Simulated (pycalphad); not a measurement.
**Phase fractions of Al-12.62Mn-0.75Fe (at.%)**

Source of the numbers: pycalphad with the COST 507 light-alloy database (1999); pressure 1 atm. These are 1990s assessments: newer ones move some temperatures and phases. Amounts are mole fractions of atoms. Diffusion is slow at the low end, where real alloys seldom reach equilibrium.

```tsv
T (K)	LIQUID	AL4MN	AL6MN	FCC_A1	AL12MN
1200	1.000	-	-	-	-
1150	0.604	0.396	-	-	-
1100	0.478	0.522	-	-	-
1050	0.418	0.582	-	-	-
1000	0.383	0.617	-	-	-
950	0.071	-	0.929	-	-
900	-	-	0.934	0.066	-
850	-	-	0.935	0.065	-
800	-	-	0.935	0.065	-
750	-	-	0.936	0.064	-
700	-	-	0.936	0.064	-
650	-	-	0.936	0.064	-
600	-	-	0.894	0.028	0.077
550	-	-	0.861	-	0.139
500	-	-	0.861	-	0.139
```

Database names, with the compositions (at.%) that they take in these runs: AL4MN: Al 80 Mn 19 Fe 1; AL6MN: Al 86 Mn 13 Fe 1; AL12MN: Al 92 Mn 8. FCC_A1 is fcc.
